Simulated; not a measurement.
Input and output of a self-consistent single point for Os (P-3m1, 2 atoms in the cell) (unnamed code).

Method: PBE (plane waves, PAW; the unnamed code).

```yaml
crystal:
  lattice:
    - [1.35817, -2.35243, 0.00000]
    - [1.35817, 2.35243, 0.00000]
    - [0.00000, 0.00000, 4.29840]
  atoms:
    - { symbol: Os, position: [0.33333, 0.66667, 0.26163] }
    - { symbol: Os, position: [0.66667, 0.33333, 0.75000] }
```

Reference input (self-consistent single point, DFT, PBE, plane waves, default PAW files): basis.ecutwfc = 420 eV; kpoints.mp_grid.grid = 14 14 8; hamiltonian.xc = pbe; hamiltonian.pseudopotentials = {kind: paw} (the program's default PAW files); scf.occupations.method = fermi_dirac; scf.occupations.width = 0.1 eV. This run's input differs from it in these lines:

Input for the unnamed code:
```diff
@@ -12,3 +12,3 @@
 kpoints:
-  mp_grid: { grid: [14, 14, 8] }
+  mp_grid: { grid: [23, 23, 13] }
 hamiltonian:
@@ -17,3 +17,3 @@
 scf:
-  occupations: { method: fermi_dirac, width: 0.1 eV }
+  occupations: { method: fermi_dirac, width: 0.05 eV }
 output:
```

Output (repeated stretches shortened):

```
SCF iter   1: F=—  HF=-22769.018895 eV  |F-HF|=—  |Δ(HF+E_count)|=         —  Δρ=9.39e-3  dr2=8.46e-3  ethr=1.77e-3  ⟨swp⟩=4.9  Hψ=51748  notcnv=0
all-band conjugate gradients solve this SCF's bands
preconditioner: auto → none
SCF iter   2: F=—  HF=-22769.021897 eV  |F-HF|=—  |Δ(HF+E_count)|=   3.00e-3  Δρ=5.50e-3  dr2=2.88e-3  ethr=2.64e-5  ⟨swp⟩=1.9  Hψ=22312  notcnv=0
SCF iter   3: F=—  HF=-22769.023307 eV  |F-HF|=—  |Δ(HF+E_count)|=   1.41e-3  Δρ=2.56e-4  dr2=1.16e-5  ethr=9.01e-6  ⟨swp⟩=2.0  Hψ=18363  notcnv=0
SCF iter   4: F=—  HF=-22769.023314 eV  |F-HF|=—  |Δ(HF+E_count)|=   7.30e-6  Δρ=1.00e-4  dr2=7.54e-6  ethr=3.61e-8  ⟨swp⟩=2.7  Hψ=22793  notcnv=0
SCF iter   5: F=—  HF=-22769.023313 eV  |F-HF|=—  |Δ(HF+E_count)|=   1.51e-6  Δρ=4.95e-5  dr2=1.68e-6  ethr=2.36e-8  ⟨swp⟩=2.0  Hψ=18609  notcnv=0
SCF iter   6: F=-22769.023312 eV  HF=-22769.023312 eV  |F-HF|=7.54e-8  |Δ(HF+E_count)|=   3.73e-7  Δρ=1.26e-5  dr2=9.31e-8  ethr=3.13e-10  ⟨swp⟩=3.2  Hψ=49084  notcnv=0
SCF 1 converged in 6 iterations: F = -22769.023312 eV  dr2 = 9.31e-8
Free energy (F): -22769.023312 eV
Internal energy: -22769.015106 eV  (E = F + TS)
E sigma→0 (E₀):  -22769.019209 eV
Entropy (-TS):   -0.008206 eV (-4.103 meV/atom)
Fermi energy:    26.629347 eV
--- Forces (eV/Å), atoms counted from 1 ---
  atom   1  Os     0.00000000     0.00000000    -0.97966322
  atom   2  Os    -0.00000000    -0.00000000     0.97966322
--- Stress (GPa, compression-positive) ---
       17.341105       0.000000       0.000000
       -0.000000      17.341105       0.000000
       -0.000000       0.000000      17.751121
  P = ⅓ Tr σ = 17.4778 GPa (174.778 kbar)
  The stress holds the Pulay correction. Without it, at fixed plane waves, as pw.x and ABINIT print it: P = 17.3792 GPa
```

The run converged in 6 iterations. Against the reference run the free energy rises by 5.2 meV/atom, the pressure goes from 17.72 to 17.48 GPa and the largest force goes from 0.967 to 0.980 eV/Å.

The starting cell has typed, rounded lattice constants, without a prior relaxation at this level. Its lattice was rescaled by up to half a per cent. One atom was moved a little off its site on purpose. Spin polarisation is off. With a pressure of about 17 GPa the cell is away from its equilibrium volume at this level. The unnamed code's pressure includes its estimate of the finite-basis (Pulay) stress.
